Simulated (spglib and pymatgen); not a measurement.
```
CELL_PARAMETERS angstrom
      5.97800    -1.63589     0.00000
      5.97800     1.63589     0.00000
     -1.87729     0.00000     7.45531
ATOMIC_POSITIONS crystal
  Mg 0.63955 0.63955 0.02531
  Mg 0.36045 0.36045 0.97469
  Sc 0.97492 0.97492 0.69316
  Sc 0.02508 0.02508 0.30684
  Sc 0.69647 0.69647 0.63399
  Sc 0.30353 0.30353 0.36601
```

What is the symmetry of this crystal? Give space group, standard cell and sites.

Monoclinic, point group 2/m, Pearson symbol mS12; the primitive cell holds 6 atoms. Sites, in one of the equivalent choices of origin:

Space group C2/m (No. 12); a = 11.956 Å, b = 3.272 Å, c = 7.688 Å, α = γ = 90.00°, β = 104.13°

```json
[
 {"atom": "Mg", "site": "4i", "symmetry": "m", "x": "0.1396", "y": "0.5000", "z": "0.0253"},
 {"atom": "Sc", "site": "4i", "symmetry": "m", "x": "0.0251", "y": "0.0000", "z": "0.3068"},
 {"atom": "Sc", "site": "4i", "symmetry": "m", "x": "0.3035", "y": "0.0000", "z": "0.3660"}
]
```

Coordinates from mp-1185956 of the Materials Project (computed, not measured). Worked out with spglib and pymatgen to 0.01 Å.
